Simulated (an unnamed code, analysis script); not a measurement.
## Easy axis and orbital moments of CoTe2 (Mattagamite): cost of one run

unnamed code; unnamed-code DFT, two collinear spin channels, from typed moments; PBEsol+U, PAW set soft_1; PAW set soft_1. The cell holds 6 atoms.

The database entry behind the starting cell is an old determination (1938), so it need not match the best structure at ambient conditions.

input.yaml reads:

```yaml
crystal:
  lattice:
    - [5.301, 0.0, 0.0]
    - [0.0, 6.298, 0.0]
    - [0.0, 0.0, 3.882]
  atoms:
    - { symbol: Co, position: [0.0, 0.0, 0.0], spin: 3.0 }
    - { symbol: Co, position: [0.5, 0.5, 0.5], spin: -3.0 }
    - { symbol: Te, position: [0.22, 0.36, 0.0] }
    - { symbol: Te, position: [0.28, 0.86, 0.5] }
    - { symbol: Te, position: [0.78, 0.64, 0.0] }
    - { symbol: Te, position: [0.72, 0.14, 0.5] }
magnetization:
  spin_polarized: true
kpoints:
  mp_grid: { grid: [6, 4, 8] }
hamiltonian:
  xc: pbesol
  hubbard:
    projectors: ortho-atomic
    sites: [{ species: Co, l: d, u_eff: 3.5 }]
  pseudopotentials: { kind: paw, paw: { folder: soft_1 }, xc_functional: pbe }
scf:
  occupations: { method: fermi_dirac, width: 0.05 }
  max_iter: 120
  convergence: { dr2_threshold: 1.0e-08 }
```

The run is started by

```sh
> dft run input.yaml --threads 2 --pin off --max-ram 4096MiB --backend cpu --events-out ev --progress --plain --runs-dir out
```

The cutoff in use is 420 eV. For reference, a run of the same kind (12 atoms, 40 k-points, 125 bands, 5,101 plane waves and two spins; 50 SCF cycles) took 8.2 min and 3 GiB on the same hardware.

In doubt: warnings of the run leave room for a lower electronic state, so energies may not be the lowest and differences between runs may mislead.

What time and memory should one allow on 2 threads of Intel Xeon Platinum 8488C (Sapphire Rapids), shared host?

A cutoff of 420 eV is a sphere of radius 10.5 Å⁻¹, so a cell of 130 Å³ holds about V·G³/6π² = 2,533 plane waves. Symmetry cuts the 6×4×8 mesh from 192 to 70 points. The run has 70 k-points, 63 bands, 2,557 plane waves and two spins. Taking the work of a cycle as k-points × spins × bands × plane waves, that is 0.44 times the reference, or 3.6 min at the reference's 50 cycles. The run needed as many. One copy of the wavefunctions takes 0.34 GiB at 16 bytes a coefficient, against 0.76 GiB in the reference; grids, projectors and work arrays come on top. Measured: about 3.3 min, with a peak of 1.5 GiB. The estimate holds within 25 %.

[Logs and program files are shortened in this print: banners, set-up blocks, solver, clock and traceback lines can be left out without a mark of their own.]

[Logs are printed without paths, hosts, clocks, repeated set-up lines and the standing remarks that a program may print on its own settings, such as how far it seeks lower states.]

[Hosts, paths, dates, database ids (printed as entryN), source tags and the programs' standing remarks are cut or masked in the printed files.]
